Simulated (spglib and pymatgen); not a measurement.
# CdSeO3: a form to analyse

Space group P2₁/c (No. 14); a = 5.7601 Å, b = 12.9340 Å, c = 8.6620 Å, α = 90.00°, β = 101.45°, γ = 90.00°

```tsv
atom	site	symmetry	x	y	z
Cd	4e	1	0.3782	0.2551	0.3515
Cd	4e	1	0.8164	0.4230	0.1115
Se	4e	1	0.5832	0.0254	0.2325
Se	4e	1	0.9723	0.1685	0.0192
O	4e	1	0.0323	0.3500	0.3358
O	4e	1	0.2415	0.7373	0.0048
O	4e	1	0.1588	0.5190	0.1332
O	4e	1	0.5384	0.4045	0.2747
O	4e	1	0.4025	0.0783	0.3475
O	4e	1	0.2258	0.2380	0.0856
```

Primitive lattice vectors (Å):
```
 5.7601   0.0000   0.0000
 0.0000  12.9340   0.0000
-1.7193   0.0000   8.4897
```

Give the reciprocal lattice vectors (with 2π) and the volume of the Brillouin zone.

rows in 1/Å:
```
1.0908  0.0000  0.2209
0.0000  0.4858  0.0000
0.0000  0.0000  0.7401
```

Zone volume 0.3922 Å⁻³.

Reduce the Γ-centred 6×3×4 Monkhorst–Pack mesh by symmetry and time reversal: how many points are left?

28 of 72.

The structure is the DFT-relaxed one (GGA, GGA+U or r2SCAN) of Materials Project entry mp-559203. Worked out with spglib and pymatgen to 0.01 Å.
